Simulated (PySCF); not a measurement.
Gas-phase reaction: 2 SiH2F + HF = SiH4 + SiHF3

Computed with PySCF and rigid-rotor harmonic-oscillator thermochemistry at 1 bar. † marks an energy on the PBE0/def2-TZVP geometry and frequencies; other levels use their own. MP2 and CCSD(T) freeze the core. 6-31G* has spherical d functions here. Open shells (unrestricted): SiH2F (multiplicity 2); the rest are closed-shell singlets. SiH2F: computed as isolated molecules; such fragments, hydroxides, amides, oligomers or adducts are transient or little studied in the gas. MP2 isn't extrapolated to the basis-set limit; its ΔH°(298 K) is -518.4 kJ in def2-SVP and -530.9 kJ in def2-TZVPP. CCSD(T) isn't extrapolated to the basis-set limit; its ΔH°(298 K) is -514.4 kJ in def2-SVP and -529.7 kJ in def2-TZVPP. The harmonic model lacks anharmonicity and excited electronic states, which grow with temperature; levels with a mode under 35 cm⁻¹ are left out.

| level | ΔE electronic, kJ | ΔH°(298 K), kJ | ΔS°(298 K), J/K | ΔG°(600 K), kJ |
|---|---|---|---|---|
| CCSD(T)/def2-TZVPP† | -536 | -530 | -191 | -415 |
| HF/6-31G* | -511 | -504 | -192 | -388 |
| HF/def2-TZVP† | -478 | -472 | -191 | -357 |
| MP2/def2-SVP† | -524 | -518 | -191 | -403 |
| PBE/def2-TZVP† | -499 | -493 | -191 | -378 |
| PBE0/def2-SVP† | -511 | -504 | -191 | -389 |
| r2SCAN/def2-TZVP† | -520 | -514 | -191 | -399 |
| LDA/def2-TZVP† | -552 | -546 | -191 | -431 |
| ωB97M-V/def2-TZVP† | -551 | -545 | -191 | -430 |
| ωB97X-V/def2-TZVP† | -547 | -541 | -191 | -426 |
ΔH° is lowest at LDA/def2-TZVP† and highest at HF/def2-TZVP†. No reference value is set beside these.
